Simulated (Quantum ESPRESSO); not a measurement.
Field gradients of BeF$_{2}$ from a PBE PAW density (pw.x of a modified build of Quantum ESPRESSO, JTH datasets) with the all-electron reconstruction of Petrilli and co-workers, 22.5 Ha, k-mesh 6×6×5 through Γ:

```
BeF2
1.0
    4.66727     0.00000     0.00000
   -2.33363     4.04197     0.00000
    0.00000     0.00000     5.18280
Be F
3 6
Direct
  0.47442   0.00000   0.33333
  0.00000   0.47442   0.66667
  0.52558   0.52558   0.00000
  0.41116   0.27728   0.22227
  0.72272   0.13388   0.55560
  0.86612   0.58884   0.88894
  0.27728   0.41116   0.77773
  0.13388   0.72272   0.44440
  0.58884   0.86612   0.11106
```
The cell was made here from a computed Materials Project entry: Be1 and its equivalents moved by 0.04 Å along (1.00, 0.00, 0.00), space group kept. The parent is BeF2 in P3₁21; whether this form has been observed was not checked. Stability against distortions was not tested.

Vzz is the sum of three terms, each taken along its main axis: the smooth valence density, the ions (nucleus and frozen core) with the augmentation charges of all other spheres, and the all-electron minus smooth density in the atom's own sphere. The split hangs on the datasets.  Cores are frozen. Against all-electron runs on small test molecules, this scheme's |Vzz| missed by −6 to +4 % (−29 % in KF) on F.

```tsv
site	smooth valence density	ions and other spheres	own sphere	Vzz (a.u.)
F (atoms 4, 5, 6, 7, 8, 9)	-0.269	0.459	…	…
```

**Question.** Fill in the missing entries.

**Answer.** 
- F (atoms 4, 5, 6, 7, 8, 9), own sphere: 0.865
- F (atoms 4, 5, 6, 7, 8, 9), Vzz (a.u.): 1.056
